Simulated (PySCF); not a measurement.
Gas-phase reaction: 2 AlCH3 + C2H2 (acetylene) + Br2 ⇌ 2 AlBr + 4 CH2

Computed with PySCF and rigid-rotor harmonic-oscillator thermochemistry at 1 bar. † marks an energy on the PBE0/def2-TZVP geometry and frequencies; other levels use their own. MP2 and CCSD(T) freeze the core. 6-31G* has spherical d functions here. Open shells (unrestricted): CH2 (multiplicity 3); the rest are closed-shell singlets. B3LYP is the form with VWN-RPA correlation. Br: all electrons, no relativistic terms. AlCH3: computed as isolated molecules; such fragments, hydroxides, amides, oligomers or adducts are transient or little studied in the gas. MP2 isn't extrapolated to the basis-set limit; its ΔH°(298 K) is 862.4 kJ in def2-SVP and 933.9 kJ in def2-TZVPP. CCSD(T) isn't extrapolated to the basis-set limit; its ΔH°(298 K) is 850.8 kJ in def2-SVP and 907.8 kJ in def2-TZVPP. The harmonic model lacks anharmonicity and excited electronic states, which grow with temperature; levels with a mode under 35 cm⁻¹ are left out.

```
level               ΔE electronic, kJ  ΔH°(298 K), kJ  ΔS°(298 K), J/K  ΔG°(1400 K), kJ
------------------  -----------------  --------------  ---------------  ---------------
B3LYP/6-31G*                      954             908              336              433
CCSD(T)/def2-SVP†                 897             851              335              377
HF/6-31G*                         401             348              343             -143
MP2/def2-TZVPP†                   980             934              335              460
PBE0/def2-QZVP†                   945             899              335              424
PBE0/def2-TZVP                    939             893              335              419
ωB97M-V/def2-TZVP†                990             944              335              470
```
ΔH° is lowest at HF/6-31G* and highest at ωB97M-V/def2-TZVP†. No reference value is set beside these.
